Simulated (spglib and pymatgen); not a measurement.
Space group I4₁/amd, origin choice 1 (No. 141); a = b = 7.325 Å, c = 6.536 Å, α = β = γ = 90.00°

```json
[
 {"atom": "Ce", "site": "4a", "symmetry": "-4m2", "x": "0.0000", "y": "0.0000", "z": "0.0000"},
 {"atom": "V", "site": "4b", "symmetry": "-4m2", "x": "0.0000", "y": "0.0000", "z": "0.5000"},
 {"atom": "O", "site": "16h", "symmetry": ".m.", "x": "0.3182", "y": "0.0000", "z": "0.0712"}
]
```

Compute the powder pattern for neutron radiation (λ = 1.5401 Å).

Simulated powder pattern, neutron, λ = 1.5401 Å (kinematic, ideal powder, no thermal factors, coherent scattering alone; the 30 strongest lines at most, above 1 %, up to 2θ = 90°):

```tsv
2θ (°)	d (Å)	I/Imax (%)	hkl
18.17	4.877	12	(101)
24.28	3.662	27	(200)
30.49	2.928	11	(211)
34.60	2.590	22	(220)
36.82	2.438	78	(202)
39.35	2.287	100	(301)
43.28	2.088	67	(103)
46.78	1.940	62	(321)
48.09	1.890	31	(312)
49.74	1.831	21	(400)
56.55	1.626	9.7	(303)
57.64	1.597	17	(402)
60.59	1.527	50	(332)
62.43	1.486	21	(323)
63.46	1.464	6.0	(422)
65.19	1.429	50	(431)+(501)
67.73	1.382	7.7	(224)
68.02	1.377	5.9	(413)
70.44	1.335	59	(314)
70.66	1.332	15	(521)
71.69	1.315	5.1	(512)
73.51	1.287	8.1	(105)
78.22	1.221	35	(600)
78.61	1.216	40	(503)+(433)
78.73	1.214	24	(215)
82.10	1.173	5.7	(532)
83.47	1.157	8.3	(424)
86.22	1.127	7.1	(541)
88.93	1.099	29	(325)
89.73	1.092	34	(622)
```

Coordinates from mp-19214 of the Materials Project (computed, not measured). (spglib and pymatgen; tolerance 0.01 Å.)
